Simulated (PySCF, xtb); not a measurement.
C2H3BO3, SMILES O=C1COB1O.

xtb with GFN2-xTB at its own geometry gives an orbital gap of 2.62 eV and a dipole moment of 0.94 D.

The structure is a stationary point at TPSSh-D3(BJ)/def2-SVP. The structure was generated by enumeration, and PubChem lists no compound with its InChIKey, so it may never have been made. One conformer was computed; it need not be the lowest.

Task: What does PBE/def2-TZVP (PySCF) give? (An estimate is asked for; the answer gives what the named calculation found.)

Result: gap 2.67 eV (levels -5.74 and -3.08 eV), dipole 0.39 D.
